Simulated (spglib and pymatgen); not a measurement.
## CaV2O4: a form to analyse

Given:

```
CaV2O4
1.0
    9.28642     0.00000     0.00000
    0.00000     2.95738     0.00000
    0.00000     0.00000    10.72971
Ca V O
4 8 16
Direct
  0.75658   0.25000   0.65413
  0.24342   0.75000   0.34587
  0.74342   0.75000   0.15413
  0.25658   0.25000   0.84587
  0.93610   0.25000   0.88555
  0.06390   0.75000   0.11445
  0.56390   0.75000   0.38555
  0.43610   0.25000   0.61445
  0.91754   0.25000   0.39464
  0.08246   0.75000   0.60536
  0.58246   0.75000   0.89464
  0.41754   0.25000   0.10536
  0.70607   0.25000   0.33521
  0.29393   0.75000   0.66479
  0.79393   0.75000   0.83521
  0.20607   0.25000   0.16479
  0.61725   0.25000   0.02253
  0.38275   0.75000   0.97747
  0.88275   0.75000   0.52253
  0.11725   0.25000   0.47747
  0.52311   0.25000   0.78191
  0.47689   0.75000   0.21809
  0.97689   0.75000   0.28191
  0.02311   0.25000   0.71809
  0.91803   0.25000   0.07215
  0.08197   0.75000   0.92785
  0.58197   0.75000   0.57215
  0.41803   0.25000   0.42785
```

### Question
Reduce this cell to its standard setting and name the space group.

### Answer
Orthorhombic, point group mmm, Pearson symbol oP28; the primitive cell holds 28 atoms. Sites, in one of the equivalent choices of origin:

Space group Pnma (No. 62); a = 9.286 Å, b = 2.957 Å, c = 10.730 Å, α = 90.00°, β = 90.00°, γ = 90.00°

| atom | site | symmetry | x | y | z |
|---|---|---|---|---|---|
| Ca | 4c | .m. | 0.2434 | 0.7500 | 0.3459 |
| V | 4c | .m. | 0.0639 | 0.7500 | 0.1145 |
| V | 4c | .m. | 0.4175 | 0.2500 | 0.1054 |
| O | 4c | .m. | 0.2061 | 0.2500 | 0.1648 |
| O | 4c | .m. | 0.1172 | 0.2500 | 0.4775 |
| O | 4c | .m. | 0.0231 | 0.2500 | 0.7181 |
| O | 4c | .m. | 0.4180 | 0.2500 | 0.4279 |

Coordinates from mp-504712 of the Materials Project (computed, not measured). Worked out with spglib and pymatgen to 0.01 Å.
